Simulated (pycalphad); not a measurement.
Computed with pycalphad from the COST 507 light-alloy database (1999), at 1 atm. The data set is of 1999 and partly superseded. Kinetics are ignored, which matters at the lower temperatures.

Molar enthalpy of Al-3.02Mg-2.72Li (at.%) in equilibrium (SER reference):

```csv
T (K),H (kJ/mol),phases
1100,33.10,liquid
1060,31.83,liquid
1020,30.56,liquid
980,29.29,liquid
940,28.02,liquid
900,18.38,fcc + liquid
860,15.36,fcc
820,14.10,fcc
780,12.87,fcc
740,11.66,fcc
700,10.48,fcc
660,9.32,fcc
620,8.18,fcc
580,7.05,fcc
540,5.94,fcc
500,4.83,fcc + ALLI
460,3.61,fcc + ALLI
420,2.34,fcc + ALLI + ALMG_BETA
380,1.13,fcc + ALLI + ALMG_BETA
```

Cooling from 940 K to 860 K, across the freezing range, releases 12.7 kJ/mol, or 480 J/g. The slope is 32 J/(mol K) in the liquid and 32 J/(mol K) just below the solidus, where it includes any heat of precipitation. Liquidus 920 K, solidus 885 K. Changes were sought between steps of 40 K, so a narrower field can be missed.

Database names, with the compositions (at.%) that they take in these runs: ALLI: Al 52 Li 47; ALMG_BETA: Al 61 Mg 39.
